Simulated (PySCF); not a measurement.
Gas-phase reaction: 2 Zn + C₂H₆ → 2 ZnCH₃

Energies from PySCF (xtb for GFN2), thermal terms from the rigid-rotor harmonic-oscillator model, ideal gas at 1 bar. † marks an energy on the PBE0/def2-TZVP geometry and frequencies; other levels use their own. CCSD(T) freezes the core. 6-31G* has spherical d functions here. Open shells (unrestricted): ZnCH₃ (multiplicity 2); the rest are closed-shell singlets. GFN2 has no spin-polarisation term. B3LYP is the form with VWN-RPA correlation. Zn: all electrons, no relativistic terms. ZnCH₃: computed as isolated molecules; such fragments, hydroxides, amides, oligomers or adducts are transient or little studied in the gas. CCSD(T) isn't extrapolated to the basis-set limit; its ΔH°(298 K) is 258.4 kJ in def2-SVP and 238.1 kJ in def2-TZVPP. The harmonic model lacks anharmonicity and excited electronic states, which grow with temperature; levels with a mode under 35 cm⁻¹ are left out. Internal rotation in C₂H₆ is treated as a harmonic vibration of one conformer, which makes the entropy rough.

ΔH° and ΔS° at 298 K: B3LYP/6-31G* 150 kJ, -43 J/K; BLYP/def2-TZVP† 262 kJ, -41 J/K; CCSD(T)/def2-SVP† 258 kJ, -41 J/K; CCSD(T)/def2-TZVPP† 238 kJ, -41 J/K; GFN2-xTB 244 kJ, -29 J/K; M06-2X/def2-TZVP† 230 kJ, -41 J/K.

### Question
With the heat capacities included, give log10 K (1 bar) at 1000, 1400, 1800, 2000, 2500 K from B3LYP/6-31G*, BLYP/def2-TZVP†, CCSD(T)/def2-SVP†, CCSD(T)/def2-TZVPP†, GFN2-xTB, M06-2X/def2-TZVP†.

### Answer
```csv
T (K),B3LYP/6-31G*,BLYP/def2-TZVP†,CCSD(T)/def2-SVP†,CCSD(T)/def2-TZVPP†,GFN2-xTB,M06-2X/def2-TZVP†
1000,-10.0,-15.6,-15.5,-14.4,-14.0,-14.0
1400,-7.7,-11.7,-11.6,-10.8,-10.3,-10.5
1800,-6.5,-9.5,-9.4,-8.8,-8.2,-8.6
2000,-6.0,-8.8,-8.7,-8.1,-7.5,-7.9
2500,-5.3,-7.4,-7.3,-6.9,-6.2,-6.8
```
